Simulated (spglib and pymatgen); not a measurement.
# Li3LaBi2 in P-3m1

Space group P-3m1 (No. 164); a = b = 4.735 Å, c = 7.603 Å, α = β = 90.00°, γ = 120.00°

```json
[
 {"atom": "Li", "site": "2d", "symmetry": "3m.", "x": "0.6667", "y": "0.3333", "z": "0.3576"},
 {"atom": "Li", "site": "1b", "symmetry": "-3m.", "x": "0.0000", "y": "0.0000", "z": "0.5000"},
 {"atom": "La", "site": "1a", "symmetry": "-3m.", "x": "0.0000", "y": "0.0000", "z": "0.0000"},
 {"atom": "Bi", "site": "2d", "symmetry": "3m.", "x": "0.3333", "y": "0.6667", "z": "0.2564"}
]
```

All La atoms are moved by 0.15 Å along [111], the rest is kept.

### Question
What space group results, and how do the sites split?

### Answer
Triclinic, point group 1 (order 1, from 12), Pearson symbol aP6. (No energy is implied.) Sites in one of the equivalent settings:

Space group P1 (No. 1); a = 4.735 Å, b = 4.735 Å, c = 7.603 Å, α = 90.00°, β = 90.00°, γ = 120.00°

```
atom  site  symmetry       x       y       z
----  ----  --------  ------  ------  ------
Li      1a         1  0.6667  0.3333  0.3576
Li      1a         1  0.3333  0.6667  0.6424
Li      1a         1  0.0000  0.0000  0.5000
La      1a         1  0.0167  0.0167  0.0167
Bi      1a         1  0.6667  0.3333  0.7436
Bi      1a         1  0.3333  0.6667  0.2564
```

Structure: Materials Project mp-1018768, relaxed with DFT. By spglib and pymatgen, symprec 0.01 Å.
